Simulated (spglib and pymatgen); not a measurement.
```cif
data_Al16Cr8Sm2
_chemical_formula_sum 'Sm2 Al16 Cr8'
_space_group_name_H-M_alt 'I4/mmm'
_space_group_IT_number 139
_space_group_name_Hall '-I 4 2'
_cell_length_a 8.99749
_cell_length_b 8.99749
_cell_length_c 5.07888
_cell_angle_alpha 90.000
_cell_angle_beta 90.000
_cell_angle_gamma 90.000
loop_
_atom_site_label
_atom_site_type_symbol
_atom_site_symmetry_multiplicity
_atom_site_Wyckoff_symbol
_atom_site_fract_x
_atom_site_fract_y
_atom_site_fract_z
_atom_site_occupancy
Sm1 Sm 2 a 0.00000 0.00000 0.00000 1
Al1 Al 8 i 0.00000 0.33811 0.00000 1
Al2 Al 8 j 0.00000 0.22516 0.50000 1
Cr1 Cr 8 f 0.25000 0.25000 0.25000 1
```

Task: Compute the powder pattern for Ag Kα radiation (λ = 0.560885 Å).

Result: Simulated powder pattern, Ag Kα, λ = 0.560885 Å (kinematic, ideal powder, no thermal factors, no anomalous dispersion; the 30 strongest lines at most, above 1 %, up to 2θ = 30°):

| 2θ (°) | d (Å) | I/Imax (%) | hkl |
|---|---|---|---|
| 5.05 | 6.362 | 44 | (110) |
| 7.27 | 4.423 | 43 | (101) |
| 10.12 | 3.181 | 38 | (220) |
| 10.20 | 3.154 | 62 | (211) |
| 11.31 | 2.845 | 31 | (310) |
| 12.47 | 2.583 | 50 | (301) |
| 13.66 | 2.359 | 9.2 | (112) |
| 14.32 | 2.249 | 78 | (400) |
| 14.39 | 2.240 | 86 | (321) |
| 14.57 | 2.211 | 100 | (202) |
| 15.20 | 2.121 | 12 | (330) |
| 16.25 | 1.985 | 21 | (222) |
| 17.02 | 1.895 | 21 | (312) |
| 19.03 | 1.696 | 17 | (431)+(501) |
| 19.84 | 1.628 | 12 | (332) |
| 20.31 | 1.591 | 18 | (440) |
| 20.49 | 1.577 | 41 | (422) |
| 20.71 | 1.560 | 9.4 | (213) |
| 20.94 | 1.543 | 9.0 | (530) |
| 21.93 | 1.474 | 10 | (303) |
| 22.32 | 1.449 | 8.4 | (512) |
| 22.74 | 1.423 | 15 | (620) |
| 22.78 | 1.420 | 14 | (611) |
| 23.09 | 1.401 | 22 | (323) |
| 24.56 | 1.319 | 11 | (532) |
| 24.98 | 1.297 | 26 | (631) |
| 25.09 | 1.291 | 29 | (602) |
| 25.52 | 1.270 | 9.6 | (004) |
| 29.01 | 1.120 | 23 | (642) |
| 29.38 | 1.106 | 16 | (404) |

The structure is the DFT-relaxed one (GGA, GGA+U or r2SCAN) of Materials Project entry mp-1104931. By spglib and pymatgen, symprec 0.01 Å.
